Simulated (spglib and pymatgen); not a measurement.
Sr(MgBi)2 in P-3m1

Space group P-3m1 (No. 164); a = b = 4.8297 Å, c = 7.9829 Å, α = β = 90.00°, γ = 120.00°

```csv
atom,site,symmetry,x,y,z
Sr,1a,-3m.,0.0000,0.0000,0.0000
Mg,2d,3m.,0.6667,0.3333,0.3750
Bi,2d,3m.,0.3333,0.6667,0.2533
```

Task: Describe the stacking of atomic layers parallel to (012) and the surface mesh of an ideal cut.

Result: Surface mesh 4.830 Å × 11.563 Å, angle 90.0°, area 55.85 Å². The stacking repeats (up to a lateral shift) every 2.888 Å. Layers (atoms within 0.1 Å grouped), per mesh:

```tsv
layer	height (Å)	atoms	gap to next (Å)
1	0.00	Bi	0.26
2	0.26	Mg	0.24
3	0.50	Sr	0.24
4	0.74	Mg	0.26
5	1.00	Bi	1.89
```

Coordinates from mp-1069695 of the Materials Project (computed, not measured). (spglib and pymatgen; tolerance 0.01 Å.)
